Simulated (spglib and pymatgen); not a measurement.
**Ca3InAu3: one structure**

```cif
data_Au12Ca12In4
_chemical_formula_sum 'Ca12 In4 Au12'
_space_group_name_H-M_alt 'Pnma'
_space_group_IT_number 62
_space_group_name_Hall '-P 2ac 2n'
_cell_length_a 16.72065
_cell_length_b 4.57337
_cell_length_c 8.97344
_cell_angle_alpha 90.000
_cell_angle_beta 90.000
_cell_angle_gamma 90.000
loop_
_space_group_symop_operation_xyz
  'x, y, z'
  '-x, -y, -z'
  '-x+1/2, -y, z+1/2'
  'x+1/2, y, -z+1/2'
  'x+1/2, -y+1/2, -z+1/2'
  '-x+1/2, y+1/2, z+1/2'
  '-x, y+1/2, -z'
  'x, -y+1/2, z'
loop_
_atom_site_label
_atom_site_type_symbol
_atom_site_symmetry_multiplicity
_atom_site_Wyckoff_symbol
_atom_site_fract_x
_atom_site_fract_y
_atom_site_fract_z
_atom_site_occupancy
Ca1 Ca 4 c 0.15618 0.25000 0.97476 1
Ca2 Ca 4 c 0.05606 0.75000 0.25055 1
Ca3 Ca 4 c 0.36626 0.25000 0.12981 1
In1 In 4 c 0.20729 0.25000 0.36419 1
Au1 Au 4 c 0.23830 0.75000 0.17383 1
Au2 Au 4 c 0.04773 0.25000 0.46716 1
Au3 Au 4 c 0.47029 0.25000 0.41495 1
```

**Question.** Compute the powder pattern for Cu Kα1 radiation (λ = 1.54056 Å).

**Answer.** Simulated powder pattern, Cu Kα1, λ = 1.54056 Å (kinematic, ideal powder, no thermal factors, no anomalous dispersion; the 30 strongest lines at most, above 1 %, up to 2θ = 90°):

| 2θ (°) | I/Imax (%) | hkl |
|---|---|---|
| 19.77 | 7.9 | (002) |
| 21.24 | 53 | (400) |
| 22.44 | 45 | (111) |
| 22.47 | 59 | (202) |
| 24.28 | 35 | (211) |
| 25.46 | 19 | (302) |
| 29.85 | 12 | (212) |
| 32.21 | 34 | (312) |
| 33.99 | 8.2 | (303) |
| 34.67 | 100 | (511) |
| 35.84 | 38 | (013) |
| 36.26 | 22 | (113) |
| 37.47 | 18 | (213) |
| 39.13 | 14 | (611) |
| 39.37 | 50 | (020) |
| 39.43 | 44 | (313) |
| 40.54 | 8.5 | (104) |
| 42.04 | 13 | (413) |
| 42.86 | 21 | (702) |
| 43.90 | 15 | (711) |
| 45.16 | 16 | (420) |
| 45.80 | 19 | (222) |
| 47.44 | 8.6 | (712) |
| 47.48 | 7.6 | (322) |
| 48.85 | 14 | (504) |
| 52.94 | 7.3 | (713) |
| 59.59 | 16 | (722) |
| 64.46 | 12 | (524) |
| 68.37 | 14 | (531) |
| 71.42 | 7.7 | (333) |

Structure: Materials Project mp-606503, relaxed with DFT. By spglib and pymatgen, symprec 0.01 Å.
